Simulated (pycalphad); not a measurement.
**Effect of Al content in Cu-Al**

CALPHAD calculation (pycalphad, COST 507 light-alloy database (1999)), 1 atm. These are 1990s assessments: newer ones move some temperatures and phases. Amounts are mole fractions of atoms. Kinetics are ignored, which matters at the lower temperatures.

```tsv
alloy	liquidus (°C)	first solid	solidus (°C)	phases at 407 °C
Cu-0.5604Al (wt.%)	1085	fcc	1085	fcc 1.00
Cu-1.125Al (wt.%)	1086	fcc	1086	fcc 1.00
Cu-2.285Al (wt.%)	1084	fcc	1084	fcc 1.00
Cu-3.481Al (wt.%)	1080	fcc	1078	fcc 1.00
```
